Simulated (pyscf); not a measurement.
H₃Si–S–GeH₃ + HBr → H₃Si–SH + H₃Ge–Br (four-centre exchange; singlet surface; Ge–S, Br–H broken, H–S, Br–Ge formed). Optimised with ωB97X-D3(BJ)/def2-SVP in PySCF. Energies in eV from the separated reactants.

| level | barrier | reaction energy |
|---|---|---|
| ωB97X-D3(BJ)/def2-TZVP | 0.87 | -0.29 |
| PBE/def2-TZVP | 0.84 | -0.31 |
| PBE0-D3(BJ)/def2-TZVP | 0.83 | -0.29 |
| M06-2X/def2-TZVP | 0.87 | -0.37 |
| ωB97M-D3(BJ)/def2-TZVP | 1.00 | -0.32 |
| HF/def2-TZVP | 1.52 | -0.48 |

The functionals in the table span 0.17 eV in this barrier, from PBE0-D3(BJ) to ωB97M-D3(BJ)/def2-TZVP. On the reactant side the descent ends in a complex, 0.22 eV under the separated species and 1.09 eV under the saddle at ωB97X-D3(BJ)/def2-TZVP. On the product side the descent ends in a complex, 0.20 eV under the separated species and 1.37 eV under the saddle at ωB97X-D3(BJ)/def2-TZVP. One saddle was located; it need not be the lowest between these sides. Elements up to Kr have no core potential and no relativistic terms here.
